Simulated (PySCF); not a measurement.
Positional isomers: styrene silyl+vinyl. Isolated molecules, 0 K electronic values unless said otherwise. One relaxed conformer stands for each flexible species; it need not be the lowest. Strings in code marks are SMILES.

Calculation: PySCF with PBE-D3(BJ)/def2-TZVP // B3LYP-D3(BJ)/def2-SVP. All candidates: neutral, multiplicity 1. Excitations are Tamm–Dancoff values on a coarser integration grid. The basis has no diffuse functions, so Rydberg states are missing or too high.

```json
{
 "HOMO": "-5.51 eV",
 "HOMO–LUMO gap": "3.05 eV",
 "S1 excitation (TDA)": "4.08 eV"
}
```

Task: Identify which member has these values.
(A) `C=CC(=C)c1ccc([SiH3])cc1` (C–C–C–C torsion -170°, C–C–C–C torsion -127°)
(B) `C=C/C=C\c1ccc([SiH3])cc1` (C–C–C–C torsion 175°, C–C–C–C torsion 148°)
(C) `C=CC(=C)c1ccccc1[SiH3]` (C–C–C–C torsion -176°, C–C–C–C torsion -110°)
(D) `C=C/C(=C\[SiH3])c1ccccc1` (C–C–C–C torsion -167°, C–C–C–C torsion -127°)

Result: B, `C=C/C=C\c1ccc([SiH3])cc1` (C–C–C–C torsion 175°, C–C–C–C torsion 148°). The others give `C=CC(=C)c1ccc([SiH3])cc1` (C–C–C–C torsion -170°, C–C–C–C torsion -127°): -5.75 eV, 3.64 eV, 4.19 eV; `C=CC(=C)c1ccccc1[SiH3]` (C–C–C–C torsion -176°, C–C–C–C torsion -110°): -5.84 eV, 3.81 eV, 4.29 eV; `C=C/C(=C\[SiH3])c1ccccc1` (C–C–C–C torsion -167°, C–C–C–C torsion -127°): -5.77 eV, 3.38 eV, 4.05 eV
